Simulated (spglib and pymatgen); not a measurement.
```cif
data_Ag16O8
_chemical_formula_sum 'Ag16 O8'
_space_group_name_H-M_alt 'Ibam'
_space_group_IT_number 72
_space_group_name_Hall '-I 2 2c'
_cell_length_a 6.42466
_cell_length_b 9.71910
_cell_length_c 6.33540
_cell_angle_alpha 90.000
_cell_angle_beta 90.000
_cell_angle_gamma 90.000
loop_
_space_group_symop_operation_xyz
  'x, y, z'
  '-x, -y, -z'
  '-x, -y, z'
  'x, y, -z'
  'x, -y, -z+1/2'
  '-x, y, z+1/2'
  '-x, y, -z+1/2'
  'x, -y, z+1/2'
  'x+1/2, y+1/2, z+1/2'
  '-x+1/2, -y+1/2, -z+1/2'
  '-x+1/2, -y+1/2, z+1/2'
  'x+1/2, y+1/2, -z+1/2'
  'x+1/2, -y+1/2, -z'
  '-x+1/2, y+1/2, z'
  '-x+1/2, y+1/2, -z'
  'x+1/2, -y+1/2, z'
loop_
_atom_site_label
_atom_site_type_symbol
_atom_site_symmetry_multiplicity
_atom_site_Wyckoff_symbol
_atom_site_fract_x
_atom_site_fract_y
_atom_site_fract_z
_atom_site_occupancy
Ag1 Ag 8 e 0.25000 0.25000 0.25000 1
Ag2 Ag 4 c 0.00000 0.00000 0.00000 1
Ag3 Ag 4 b 0.00000 0.50000 0.25000 1
O1 O 8 j 0.22156 0.38937 0.00000 1
```

With the formal charges Ag +1, O -2, give the electrostatic site potentials and the Ewald energy per formula unit.

Ewald energy -30.43 eV per Ag2O (-2936 kJ/mol). Potentials: Ag (8e) -10.70 V, Ag (4c) -10.73 V, Ag (4b) -12.12 V, O (8j) 19.37 V (zero of potential: the cell average). This is the point-charge term alone, without repulsion, polarisation or covalency.

The structure is the DFT-relaxed one (GGA, GGA+U or r2SCAN) of Materials Project entry mp-754338. By spglib and pymatgen, symprec 0.01 Å.
